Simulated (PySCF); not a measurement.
Gas-phase reaction: 4 SnH3Cl + 3 F2 ⇌ 3 SnH2F2 + 3 H2 + SnCl4

Energies from PySCF, thermal terms from the rigid-rotor harmonic-oscillator model, ideal gas at 1 bar. † marks an energy on the PBE0/def2-TZVP geometry and frequencies; other levels use their own. MP2 freezes the core. All species are closed-shell singlets. B3LYP is the form with VWN-RPA correlation. Sn: scalar-relativistic def2 core potential, no spin-orbit coupling. SnH3Cl, SnH2F2: computed as isolated molecules; such fragments, hydroxides, amides, oligomers or adducts are transient or little studied in the gas. MP2 isn't extrapolated to the basis-set limit; its ΔH°(298 K) is -1895.9 kJ in def2-SVP and -1956.1 kJ in def2-TZVPP. The harmonic model lacks anharmonicity and excited electronic states, which grow with temperature; levels with a mode under 35 cm⁻¹ are left out. Soft modes under 120 cm⁻¹ make the harmonic entropy rough for SnCl4.

```tsv
level	ΔE electronic, kJ	ΔH°(298 K), kJ	ΔS°(298 K), J/K	ΔG°(800 K), kJ
B3LYP/def2-TZVP†	-1839	-1840	-75	-1792
M06-2X/def2-TZVP†	-1998	-1999	-75	-1952
MP2/def2-TZVPP†	-1956	-1956	-75	-1909
PBE/def2-TZVP†	-1778	-1778	-75	-1731
PBE0/def2-SVP†	-1703	-1704	-75	-1657
PBE0/def2-TZVP	-1817	-1818	-75	-1771
```
ΔH° is lowest at M06-2X/def2-TZVP† and highest at PBE0/def2-SVP†. No reference value is set beside these.
